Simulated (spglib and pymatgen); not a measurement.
Total pair distribution g(r) of the ideal crystal, all pairs weighted alike, broadened by a Gaussian of σ = 0.08 Å:

```
r (Å) | g(r)
      2.5 |  0.00
      2.6 | # 0.14
      2.7 | ########### 1.24
      2.8 | ########################## 3.03
      2.9 | ################## 2.03
      3.0 | ### 0.37
      3.1 | ##### 0.54
      3.2 | ############## 1.65
      3.3 | ########## 1.11
      3.4 | ### 0.38
      3.5 | ###### 0.71
      3.6 | ###### 0.73
      3.7 | ################# 1.98
      3.8 | ############################## 3.48
      3.9 | ######################## 2.79
      4.0 | ########### 1.25
      4.1 | ##### 0.63
      4.2 | ####### 0.85
      4.3 | ############### 1.77
      4.4 | ############ 1.44
      4.5 | ### 0.39
      4.6 | #### 0.44
      4.7 | #### 0.47
      4.8 | #### 0.42
      4.9 | # 0.16
      5.0 | ## 0.20
      5.1 | ######### 1.08
      5.2 | ############## 1.57
      5.3 | ####### 0.87
      5.4 | ##### 0.53
      5.5 | ##### 0.63
      5.6 | ###### 0.65
      5.7 | ### 0.40
      5.8 | ######## 0.92
      5.9 | ############# 1.47
      6.0 | ############# 1.52
```

**Question.** Pick the candidate that matches the pair distribution.
(A) CrBr2, C2/m (No. 12), a = 7.4893 Å, b = 3.6621 Å, c = 6.5067 Å, α = γ = 90.00°, β = 96.41°
(B) Sn7Ru3, Im-3m (No. 229), a = b = c = 9.4058 Å, α = β = γ = 90.00°
(C) TaBr5, C2/m (No. 12), a = 19.9689 Å, b = 19.0634 Å, c = 6.3584 Å, α = γ = 90.00°, β = 90.75°
(D) SnBr2, P6₃/m (No. 176), a = b = 12.7477 Å, c = 4.3382 Å, α = β = 90.00°, γ = 120.00°

**Answer.** D, SnBr2, P6₃/m (No. 176), a = b = 12.7477 Å, c = 4.3382 Å, α = β = 90.00°, γ = 120.00°

Other candidates: TaBr5, DFT-relaxed, Materials Project mp-1203015; Sn7Ru3, DFT-relaxed, Materials Project mp-22344; CrBr2, DFT-relaxed, Materials Project mp-567624.

Coordinates from mp-1105170 of the Materials Project (computed, not measured). Worked out with spglib and pymatgen to 0.01 Å.
